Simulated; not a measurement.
# AlSiPb (built on the sites of a database entry of SrAlSi): phonons and vibrational spectra, part 2 of 2

Aim: the phonons of AlSiPb (built on the sites of a database entry of SrAlSi) at a cell relaxed beforehand at this level. After the zone centre comes a 2×2×2 q mesh on a 10×10×8 k mesh.

DFT PBEsol, scalar-relativistic, plane waves, PAW.

So far. Step 2 (Modes at Γ): Before it was imposed, the acoustic sum rule was missed by 3.8e-5 eV/Å². Small misses are needed for a sound result but don't prove that mesh and cutoff are converged. The lowest optical mode is imaginary, 27.6i cm⁻¹, so the energy falls along it.

The structure was built from a prototype and need not be the compound's stable phase.

## (3) Phonons on a q mesh

Stability and thermal properties need the whole zone. Linear response on a 2×2×2 q mesh gives force constants as far as a supercell of that size would.

input.yaml reads:

```yaml
crystal:
  lattice:
    - [4.2500517568, -3.3196e-06, 0.0]
    - [-2.1250230036, 3.6806544486, 0.0]
    - [0.0, 0.0, 4.3372265115]
  atoms:
    - { symbol: Pb, position: [0.0, 0.0, 0.0] }
    - { symbol: Al, position: [0.6666666667, 0.3333333333, 0.5] }
    - { symbol: Si, position: [0.3333333333, 0.6666666667, 0.5] }
kpoints:
  mp_grid: { grid: [10, 10, 8] }
hamiltonian:
  xc: pbesol
scf:
  occupations: { method: methfessel_paxton, width: 0.15 }
output:
  eigenvalues: true
phonons:
  method: dfpt
  qmesh: [2, 2, 2]
  temperatures: { t_max: 1000, t_step: 50 }
  qpath:
    path:
      - [[0.0, 0.0, 0.0], [0.5, 0.0, 0.0], [0.33333333, 0.33333333, 0.0], [0.0, 0.0, 0.0], [0.0, 0.0, 0.5], [0.5, 0.0, 0.5], [0.33333333, 0.33333333, 0.5], [0.0, 0.0, 0.5]]
      - [[0.5, 0.0, 0.5], [0.5, 0.0, 0.0]]
      - [[0.33333333, 0.33333333, 0.5], [0.33333333, 0.33333333, 0.0]]
    npoints: 10
```

On the command line:

```sh
> dft run input.yaml --threads 8 --pin off --max-ram 14336MiB --backend cpu --events-out ev --progress --plain --runs-dir out
```

Numbers of over 12 decimals in the logs are rounded to 6 here.

What it wrote:

```text
[...]
Crystal: 3 atoms, lattice volume = 67.847 Å³
Basis set: ecut = 420 eV, 1317 PW (Γ), exchange–correlation on 60×60×60 points (8 copies of the dense FFT grid, shifted against one another)
Bands: 15, of which v1, the nominal top of the filled ones, is band 11 counted from 1 (10 counted from 0)
Symmetry: 12 space group operations
k-points: 70 of 800 (time reversal used)
[...]
SCF iter   1: F=—  HF=-12900.213761 eV  |F-HF|=—  |Δ(HF+E_count)|=         —  Δρ=2.81e-3  dr2=1.52e-2  ethr=1.77e-3  ⟨swp⟩=6.3  Hψ=6335  notcnv=0
[...]
SCF iter   9: F=-12900.208437 eV  HF=-12900.208437 eV  |F-HF|=0.00e0  |Δ(HF+E_count)|=  1.82e-12  S|Δr|=    0.00e0  Δρ=7.91e-8  dr2=4.62e-12  ethr=1.00e-12  ⟨swp⟩=6.7  Hψ=4936  notcnv=0
SCF 1 converged in 9 iterations: F = -12900.208437 eV  dr2 = 4.62e-12
[...]
phonons: the bands overlap, so this run is a metal and interpolates without the dipole-dipole term. If the crystal is really an insulator or semiconductor, its LO-TO splitting is missing
NSCF: frozen V_eff on 70 k-points
WARN: eigensolver did not converge in 9 slots of this pass, the one above among them; of largest residual over every band (k=49): 1 band(s) unlocked (lowest unlocked band 14, counted from 0; max residual 1.93e-3 eV among the unlocked bands, 1.93e-3 eV over every band); of lowest unlocked band (k=2): band 14
[...]
DFPT response loops at q = (0, 0, 0) (fractional): preconditioner auto → Kerker (q_TF=auto, 2.244 Å⁻¹) (partly filled bands, converged f_vac=0.000); β = 1.00, the filter's whole step (`scf.mixing.beta` (0.50) is not read by the response loops under this deck's `scf.mixing.preconditioner`; to damp them name `kerker` or `kerker_dos`, under which they read `scf.mixing.beta`, and type it under 1.00, their step now; both keys bind the ground state too); Broyden in place of MSR1
[...]
SCF converged after 9 iterations
[...]
Free energy (F): -12900.208437 eV
[...]
Internal energy: -12900.207707 eV  (E = F + TS)
E sigma→0 (E₀):  -12900.208255 eV
Entropy (-TS):   -0.000731 eV (-0.244 meV/atom)
Fermi energy:    8.761376 eV
[...]
--- Band table (eV; the first three rows and the last of 70) ---
  k-point 0: bands = [... 7 lower, 5.6773, 7.3657, 7.3657, 8.8368, 8.8368, 9.5025, 11.9353, 14.3305]
  k-point 1: bands = [... 7 lower, 6.4387, 7.4019, 7.4019, 8.9714, 8.9714, 9.6234, 12.2219, 13.8530]
  k-point 2: bands = [... 7 lower, 7.4886, 7.4886, 7.6441, 9.3796, 9.3796, 9.9270, 12.7409, 13.2881]
  k-point 69: bands = [... 7 lower, 3.1137, 3.8847, 5.0631, 5.8986, 11.4349, 13.1012, 14.0912, 14.6310]
--- Phonons (Γ-DFPT): 6 representative perturbations + reference (Σ response iterations 19) ---
  ASR residual: 4.012e-5 → 0.000e0 eV/Å²; symmetrization residual: 9.556e-6 eV/Å²
  ASR residual per site (eV/Å²): 4.01e-5 2.78e-5 3.50e-5
  Γ frequencies (cm⁻¹): -27.58 -9.52 -9.52 0.00 0.00 0.00 144.79 409.94 409.94
--- Phonons (arbitrary-q DFPT): 4 irreducible q on the 2×2×2 mesh ---
  q = [0.0000, 0.0000, 0.0000] (star 1, of the zone-centre solve; hermiticity 2.13e-6, symmetrization 3.59e-7): -27.58 -9.52 -9.52 -0.00 -0.00 0.00 144.79 409.94 409.94
  q = [0.0000, 0.0000, -0.5000] (star 1, 6 solved perturbations in 990 linear systems a pass and spin channel, the states on 260 of 800 k-point pairs; hermiticity 5.63e-7, symmetrization 2.95e-7): -87.45 31.18 31.18 68.70 95.90 95.90 147.66 409.51 409.51
[...]
sum rule: each row above includes the acoustic sum rule's correction from the zone centre's row sums; it moved no ω² by more than (0.58 cm⁻¹)²
  mesh force constants: q→R imaginary residual 1.80e-17; ASR residual 4.012e-5 → 0.000e0 eV/Å²; symmetrization residual 1.066e-14 eV/Å²
  interpolated dispersion: 93 rows × 9 modes
  density of states and harmonic sums: on the 18×18×14 q-mesh, interpolated from the force constants of a 2×2×2 supercell (no non-analytic term)
  largest difference from the sums on the solved wave vectors: F 1.99e-1 eV, S 2.58e-4 and C_V 5.96e-5 eV/K
  zero-point energy: 0.083948 eV/cell   skipped modes (ω ≤ 0): 185, of them read as no rigid motion or as one in doubt: 182 (5.593e-1 modes/cell left out, lowest -87.45 cm⁻¹)   left out of the sums: 6.22e-2 of the cell's modes: C_V's classical limit lies that fraction below 3 k_B per atom; for a crystal, a wire or a layer, F and S can be off by more, and a phonons.interpolated_qmesh denser along its periods is the remedy for the sampling
```

The job ended after 64 s (8 threads of Arm Neoverse V2, shared host; peak memory 0.98 GiB; 8 min of CPU time).

This step gave:

- sum-rule residual before enforcement: 4.01e-5 eV/Å²
- lowest frequency on the path: -87.45 cm⁻¹
- highest frequency on the path or at a solved wavevector: 415 cm⁻¹
- lowest mode on the q mesh (acoustic modes at Γ apart): -87.45 cm⁻¹

Frequencies (cm⁻¹) solved at each irreducible wavevector; negative means imaginary. Frequencies by wavevector, by row:

```
q in reciprocal lattice units  star  mode 1  mode 2  mode 3  mode 4  mode 5  mode 6  mode 7  mode 8  mode 9
                        0 0 0     1   -27.6    -9.5    -9.5       0       0       0   144.8   409.9   409.9
                     0 0 -0.5     1   -87.5    31.2    31.2    68.7    95.9    95.9   147.7   409.5   409.5
                     0 -0.5 0     3    28.9      41    51.6    93.3    95.2   115.7   263.3   356.4   403.3
                  0 -0.5 -0.5     3     -33    20.4    60.2    63.2    84.6   115.6   260.7   338.8   411.7
```

Interpolated from a 2×2×2 q mesh, rough between the solved points. Phonon branches along the path, in cm⁻¹:

```
    point  branch 1  branch 2  branch 3  branch 4  branch 5  branch 6  branch 7  branch 8  branch 9
        Γ       -28       -10       -10         0         0         0       145       410       410
  halfway        12        27        36        54        68       136       174       390       407
        M        29        41        52        93        95       116       263       356       403
  halfway        37        50        52        95       105       112       274       339       410
        K        45        48        62        98       106       115       304       306       415
  halfway        27        36        36        60        79       133       194       381       408
        Γ       -28       -10       -10         0         0         0       145       410       410
  halfway       -63        22        22        50        68        68       145       410       410
        A       -88        31        31        69        96        96       148       410       410
  halfway       -58        26        29        64        90       135       175       387       411
        L       -33        20        60        63        85       116       261       339       412
  halfway       -36         4        52        72       103       113       270       330       411
        H       -39       -14        48        82       108       115       297       303       410
  halfway       -50        21        36        60        96       132       190       379       410
        A       -88        31        31        69        96        96       148       410       410
jump to L       -33        20        60        63        85       116       261       339       412
  halfway        25        27        47        87        89       113       262       348       408
        M        29        41        52        93        95       116       263       356       403
jump to H       -39       -14        48        82       108       115       297       303       410
  halfway        24        29        56        93       104       115       301       304       413
        K        45        48        62        98       106       115       304       306       415
```

The phonon branches as a text plot (rows in cm⁻¹):

```
    405 |********************************************************
    384 |   **          *            **          *
    363 |     ***     **               *        *        **
    342 |        **  *                  ***   **     ****
    321 |          **                      * *
    300 |          *                        *              ******
    279 |        ** **                     * *
    258 |      **     *                 ***   *      ******
    237 |     *                        *       *
    216 |              *                        *
    195 |    *                        *          *
    174 |   *                        *
    153 |**             * ***********              **
    132 |  ****        ***          ***         ***
    111 |      ********            *   *********   **************
     90 |     **********  *     *********** *   *****************
     70 | * **     **  **      ************* *** ******        **
     49 |  *****************  **       *  *******    ************
     28 |*********    **** * *************       **********  **
      7 |** *            *****            *    **      *    **
    -14 |***              **               ****            *
    -35 |*                  **         **********    **    **
    -56 |                     *      **          *
    -77 |                      ******             ***
         Γ     M    K       Γ     A      L   H      A|L   M|H   K
```

Tetrahedra on a 18×18×14 mesh, mean over bins of 5 cm-1. Interpolated from a 2×2×2 q mesh, rough between the solved points. The phonon density of states by wavenumber; read off at these points:

```
wavenumber (cm⁻¹)  phonon density of states (1/cm⁻¹/cell)
              -88                                  2.2e-4
              -72                                 0.00277
              -62                                 0.00366
              -48                                 0.00516
              -32                                  0.0181
              -18                                 0.00568
               -8                                 0.00726
                8                                  0.0104
               22                                  0.0843
               38                                  0.0433
               48                                  0.0578
               52                                  0.0685
               62                                  0.0452
               78                                  0.0280
               88                                  0.0542
               92                                  0.0595
              102                                  0.0223
              112                                  0.0452
              118                                  0.0394
              132                                  0.0275
              142                                  0.0224
              158                                 0.00318
              172                                 0.00354
              188                                   0.004
              198                                 0.00449
              212                                 0.00514
              228                                 0.00623
              242                                 0.00787
              252                                 0.00994
              268                                 0.00961
              282                                 0.00417
              292                                  0.0016
              308                                  7.2e-4
              322                                 0.00445
              338                                  0.0106
              348                                  0.0145
              362                                  0.0124
              378                                  0.0109
              392                                  0.0105
              402                                  0.0143
              408                                   0.119
              418                                  1.1e-4
```

The partial phonon density of states has structure finer than the step of the table below, so its rows give means over 20 cm⁻¹, whole bins alone (the curve runs from -96.8 to 438 cm⁻¹). Peaks (cm⁻¹: height): Al 91.4: 0.0228, 266.1: 0.0071, 410.6: 0.0495; Pb 24.2: 0.0732, 51.0: 0.0477; Si 91.4: 0.0264, 114.9: 0.0217, 266.1: 0.00815, 410.6: 0.0470.

Phonopy on the run's constants, 15x15x13 mesh, Gaussian sigma 3.8 cm-1. Interpolated from a 2×2×2 q mesh, rough between the solved points. Partial phonon density of states against wavenumber; means over each step; values in 1/cm⁻¹/cell:

```
wavenumber (cm⁻¹)       Al       Pb       Si
              -80  0.00107   1.4e-5   7.2e-4
              -60  0.00230   2.1e-4  0.00144
              -40  0.00434  0.00468  0.00160
              -20  0.00273  0.00575   9.8e-4
                0   8.7e-4  0.00591   4.6e-4
               20  0.00236   0.0484  0.00215
               40  0.00467   0.0427  0.00481
               60  0.00660   0.0303  0.00771
               80   0.0151  0.00447   0.0154
              100   0.0153  0.00232   0.0184
              120   0.0137  0.00306   0.0170
              140  0.00890  0.00189  0.00883
              160  0.00176   5.8e-5  0.00195
              180  0.00139   1.9e-5  0.00155
              200  0.00231   2.5e-5  0.00258
              220  0.00283   2.0e-5  0.00317
              240  0.00352   2.1e-5  0.00399
              260  0.00544   2.9e-5  0.00626
              280  0.00226   9.7e-6  0.00271
              300   5.4e-4        0   5.8e-4
              320  0.00209        0  0.00166
              340  0.00616   9.2e-6  0.00525
              360  0.00704   9.2e-6  0.00636
              380  0.00563   7.5e-8  0.00509
              400   0.0190   6.1e-6   0.0177
              420   0.0121   4.0e-6   0.0115
```

Symmetry leaves 4 wavevectors to solve. The lowest mode among them, the acoustic zeros apart, lies at q = (0, 0, -0.5) and is imaginary, 87.5i cm⁻¹, so the energy falls along it.

## (4) Isotope substitution, element Pb, natural mass 207.2 amu

An isotope changes the mass and not the force constants, so no new electronic calculation is needed; the shifts show which modes move this element.

The same force constants with the mass of Pb changed from 207.200 to 203.973 u (phonopy, no LO-TO term). Both lists are sorted by frequency; levels can cross, so a row need not hold one and the same mode. Modes under 3 cm⁻¹ are left out. Isotope shifts, by row:

```
          q  rank  natural mass (cm⁻¹)  changed mass (cm⁻¹)
      0 0 0     1               -27.58               -27.59
      0 0 0     2                -9.52                -9.54
      0 0 0     3                -9.52                -9.54
      0 0 0     7                144.8                  145
      0 0 0     8                409.9                409.9
      0 0 0     9                409.9                409.9
   0 0 -0.5     1               -87.45               -87.45
   0 0 -0.5     2                31.18                31.42
   0 0 -0.5     3                31.18                31.42
   0 0 -0.5     4                 68.7                69.24
   0 0 -0.5     5                 95.9                 95.9
   0 0 -0.5     6                 95.9                 95.9
   0 0 -0.5     7                147.7                147.7
   0 0 -0.5     8                409.5                409.5
   0 0 -0.5     9                409.5                409.5
   0 -0.5 0     1                28.85                29.07
   0 -0.5 0     2                40.98                41.21
   0 -0.5 0     3                51.62                52.02
   0 -0.5 0     4                93.35                93.38
   0 -0.5 0     5                 95.2                95.37
   0 -0.5 0     6                115.7                115.7
   0 -0.5 0     7                263.3                263.3
   0 -0.5 0     8                356.4                356.4
   0 -0.5 0     9                403.3                403.3
0 -0.5 -0.5     1               -33.05               -33.24
0 -0.5 -0.5     2                20.35                20.51
0 -0.5 -0.5     3                60.23                60.71
0 -0.5 -0.5     4                 63.2                63.27
0 -0.5 -0.5     5                84.56                84.56
0 -0.5 -0.5     6                115.6                115.7
0 -0.5 -0.5     7                260.7                260.7
0 -0.5 -0.5     8                338.8                338.8
0 -0.5 -0.5     9                411.7                411.7
```

A mode of this element alone would shift by +0.79 %. The highest zone-centre frequency without the field goes from 409.9 to 409.9 cm⁻¹ (+0.0 %).

## (5) Another isotope, element Si, natural mass 28.085 amu

The same for Si, from 28.09 to 29.97 u.

A mode of this element alone would shift by -3.20 %. The highest zone-centre frequency without the field goes from 409.9 to 403.9 cm⁻¹ (-1.5 %).

## (6) Summary of results

| Property | Result |
| --- | --- |
| space group (within 0.01 Å) | P-6m2 |
| volume per atom | 22.6 Å³ |
| electronic character | no gap on this mesh |
| highest optical mode at the zone centre (no LO-TO term) | 410 cm⁻¹ |
| lowest optical zone-centre mode | -27.6 cm⁻¹ |
| lowest mode on the q mesh (acoustic modes at Γ apart) | -87.5 cm⁻¹ |
| highest frequency on the path or at a solved wavevector | 415 cm⁻¹ |
| imaginary modes on the 2×2×2 q mesh | yes |

Modes are clearly imaginary (beyond 10i cm⁻¹) at 3 of the 4 irreducible wavevectors, most at q = (0, 0, -0.5) (87.5i cm⁻¹), so this structure is not a minimum of the energy. The optical modes at Γ span -28 to 410 cm⁻¹ (negative means imaginary). The q mesh stands for a supercell only 8.5 Å across, so branches between the solved wavevectors are rough. With no gap, or one that is small against the smearing, the frequencies hang on the k mesh and the smearing, most of all near Kohn anomalies. The phonon runs are without spin polarisation, although the cell has an odd electron count. Spin-orbit coupling is left out, which can matter for the heavy elements here. A phonon run warned that its eigensolver left some bands unconverged in a pass. The starting cell was built on a prototype and not taken from a measurement, so the phase need not exist. These are harmonic frequencies at zero temperature: anharmonic shifts, linewidths and thermal expansion are left out.

[Logs are printed without paths, hosts, clocks, repeated set-up lines and the standing remarks that a program may print on its own settings, such as how far it seeks lower states.]

[Hosts, paths, dates, database ids (printed as entryN), source tags and the programs' standing remarks are cut or masked in the printed files.]
